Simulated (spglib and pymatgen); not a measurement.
Space group Pm-3m (No. 221); a = 5.200 Å, b = 5.200 Å, c = 5.200 Å, α = 90.00°, β = 90.00°, γ = 90.00°

```json
[
 {"atom": "Pm", "site": "1a", "symmetry": "m-3m", "x": "0.0000", "y": "0.0000", "z": "0.0000"},
 {"atom": "Nd", "site": "3c", "symmetry": "4/mm.m", "x": "0.0000", "y": "0.5000", "z": "0.5000"}
]
```

**Question.** List all atoms of the conventional cell.

**Answer.** 4 atoms, in fractional coordinates:

```json
[
 {"atom": "Pm", "x": "0.0000", "y": "0.0000", "z": "0.0000"},
 {"atom": "Nd", "x": "0.0000", "y": "0.5000", "z": "0.5000"},
 {"atom": "Nd", "x": "0.5000", "y": "0.0000", "z": "0.5000"},
 {"atom": "Nd", "x": "0.5000", "y": "0.5000", "z": "0.0000"}
]
```

Structure: Materials Project mp-1186243, relaxed with DFT. (spglib and pymatgen; tolerance 0.01 Å.)
